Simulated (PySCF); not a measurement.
NaH, SMILES [NaH]. Atoms are numbered in the order given.

```xyz
2

Na     0.0000     0.0000    -0.1569
H      0.0000     0.0000     1.7264
```
Charge 0, spin multiplicity 1.

The structure is a stationary point at PBE0-D3(BJ)/def2-TZVPD.

Level of theory: TDA-CAM-B3LYP/def2-TZVPD (PySCF 2.14.0).

Vertical excitations; the highest root listed may be one member of a degenerate set. Isolated molecule, no solvent. State labels are in the subgroup C2v.

Computed UV-visible absorptions:
| state | symmetry | energy (eV) | λ (nm) | f | main pairs |
|---|---|---|---|---|---|
| S1 | A1 | 3.72 | 333 | 0.241 | HOMO→LUMO 95 % |
| S2 | B2 | 4.47 | 278 | 0.235 | HOMO→LUMO+2, HOMO→LUMO+6 (degenerate set) |
| S3 | B1 | 4.47 | 278 | 0.235 | HOMO→LUMO+1, HOMO→LUMO+5 (degenerate set) |
| S4 | A1 | 5.58 | 222 | 0.010 | HOMO→LUMO+4 66 %, HOMO→LUMO+3 31 % |
| S5 | A1 | 5.75 | 216 | 0.040 | HOMO→LUMO+3 68 %, HOMO→LUMO+4 31 % |
| S6 | B2 | 5.94 | 209 | 0.039 | HOMO→LUMO+6, HOMO→LUMO+2 (degenerate set) |
| S7 | B1 | 5.94 | 209 | 0.039 | HOMO→LUMO+5, HOMO→LUMO+1 (degenerate set) |
| S8 | A1 | 7.36 | 168 | 0.158 | HOMO→LUMO+7 94 % |
| S9 | B2 | 9.06 | 137 | 0.232 | HOMO→LUMO+10, HOMO→LUMO+12 (degenerate set) |
| S10 | B1 | 9.06 | 137 | 0.232 | HOMO→LUMO+9, HOMO→LUMO+11 (degenerate set) |
| T1 | A1 | 2.46 | 504 | 0 | HOMO→LUMO 86 % |
| T2 | B1 | 4.20 | 295 | 0 | HOMO→LUMO+1, HOMO→LUMO+5 (degenerate set) |
| T3 | B2 | 4.20 | 295 | 0 | HOMO→LUMO+2, HOMO→LUMO+6 (degenerate set) |
| T4 | A1 | 5.10 | 243 | 0 | HOMO→LUMO+3 48 %, HOMO→LUMO+4 34 %, HOMO→LUMO+7 11 % |
Triplets are in the Tamm–Dancoff approximation.
